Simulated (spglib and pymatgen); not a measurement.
Space group Pnma (No. 62); a = 5.155 Å, b = 3.218 Å, c = 5.796 Å, α = 90.00°, β = 90.00°, γ = 90.00°

```json
[
 {"atom": "Mn", "site": "4c", "symmetry": ".m.", "x": "0.0033", "y": "0.2500", "z": "0.6949"},
 {"atom": "P", "site": "4c", "symmetry": ".m.", "x": "0.1871", "y": "0.2500", "z": "0.0733"}
]
```

Task: Generate every atomic position in the conventional cell.

Result: 8 atoms, in fractional coordinates:

```csv
atom,x,y,z
Mn,0.0033,0.2500,0.6949
Mn,0.4967,0.7500,0.1949
Mn,0.5033,0.2500,0.8051
Mn,0.9967,0.7500,0.3051
P,0.1871,0.2500,0.0733
P,0.3129,0.7500,0.5733
P,0.6871,0.2500,0.4267
P,0.8129,0.7500,0.9267
```

The structure is the DFT-relaxed one (GGA, GGA+U or r2SCAN) of Materials Project entry mp-2662. Worked out with spglib and pymatgen to 0.01 Å.
